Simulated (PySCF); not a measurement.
Gas-phase reaction: CH3OH + 3 CO = 2 CO2 + C2H4

Computed with PySCF (xtb for GFN2) and rigid-rotor harmonic-oscillator thermochemistry at 1 bar. The comparison is the NASA 1993 polynomial table, which mixes measured and estimated data. † marks an energy on the PBE0/def2-TZVP geometry and frequencies; other levels use their own. MP2 and CCSD(T) freeze the core. 6-31G* has spherical d functions here. All species are closed-shell singlets. MP2 isn't extrapolated to the basis-set limit. CCSD(T) isn't extrapolated to the basis-set limit.

```tsv
level	ΔH°(298 K), kJ
table	-202.0
CCSD(T)/def2-SVP†	-195.0
GFN2-xTB	-762.8
HF/6-31G*	(withheld)
HF/def2-TZVP†	(withheld)
MP2/def2-SVP†	-237.8
PBE0/def2-QZVP†	(withheld)
r2SCAN/def2-TZVP†	-305.2
ωB97X-V/def2-TZVP†	(withheld)
```

Question: Some entries are withheld; supply them.

Answer: 
- HF/6-31G*, ΔH°(298 K), kJ: -123.6
- HF/def2-TZVP†, ΔH°(298 K), kJ: -114.6
- PBE0/def2-QZVP†, ΔH°(298 K), kJ: -282.6
- ωB97X-V/def2-TZVP†, ΔH°(298 K), kJ: -225.2
